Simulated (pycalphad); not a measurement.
## Phase fractions of Mg-0.08Cu-8.05Zn (at.%)

CALPHAD calculation (pycalphad, COST 507 light-alloy database (1999)), 1 atm. The data set is of 1999 and partly superseded. Amounts are mole fractions of atoms.

```csv
T (K),liquid,hcp,MGZN
875,1.000,-,-
850,0.929,0.071,-
825,0.687,0.313,-
800,0.542,0.458,-
775,0.446,0.554,-
750,0.377,0.623,-
725,0.325,0.675,-
700,0.285,0.715,-
675,0.253,0.747,-
650,0.228,0.772,-
625,0.167,0.812,0.021
600,-,[?],[?]
575,-,0.884,0.116
550,-,0.878,0.122
525,-,[?],[?]
500,-,0.868,0.132
475,-,0.863,0.137
450,-,0.859,0.141
425,-,0.856,0.144
400,-,0.853,0.147
375,-,0.851,0.149
350,-,0.849,0.151
```

Q: Complete the blanks.

A: 
- 600, hcp: 0.890
- 600, MGZN: 0.110
- 525, hcp: 0.873
- 525, MGZN: 0.127

Database names, with the compositions (at.%) that they take in these runs: MGZN: Zn 49-51 Mg 48 Cu 1-3.
